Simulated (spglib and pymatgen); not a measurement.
**WSeS structure problem**

```
WSeS
1.0
    3.25432     0.00000     0.00000
   -1.62716     2.81832     0.00000
    0.00000     0.00000    36.89403
W Se S
4 4 4
Direct
  0.33333   0.66667   0.71817
  0.66667   0.33333   0.28183
  0.33333   0.66667   0.09393
  0.66667   0.33333   0.90607
  0.33333   0.66667   0.32808
  0.66667   0.33333   0.67192
  0.66667   0.33333   0.76443
  0.33333   0.66667   0.23557
  0.33333   0.66667   0.94804
  0.66667   0.33333   0.05196
  0.66667   0.33333   0.13590
  0.33333   0.66667   0.86410
```

### Question
Compute the reciprocal basis b1, b2, b3 (a_i·b_j = 2π δ_ij).

### Answer
rows in 1/Å:
```
1.9307  1.1147  0.0000
0.0000  2.2294  0.0000
0.0000  0.0000  0.1703
```

Zone volume 0.7330 Å⁻³.

### Question
How many irreducible k-points remain of a Γ-centred 12×12×1 mesh, with time reversal?

### Answer
19 of 144.

### Question
Which high-symmetry points and path would a band plot use?

### Answer
Several could match; the one computed here: the path of Hinuma et al. (seekpath, lattice type hP2): Γ–M, M–K, K–Γ, Γ–A, A–L, L–H, H–A, L–M, H–K.

| point | k1 | k2 | k3 |
|---|---|---|---|
| Γ | 0.0000 | 0.0000 | 0.0000 |
| M | 0.5000 | 0.0000 | 0.0000 |
| K | 0.3333 | 0.3333 | 0.0000 |
| A | 0.0000 | 0.0000 | 0.5000 |
| L | 0.5000 | 0.0000 | 0.5000 |
| H | 0.3333 | 0.3333 | 0.5000 |

Structure: Materials Project mp-1028663, relaxed with DFT. Worked out with spglib and pymatgen to 0.01 Å.
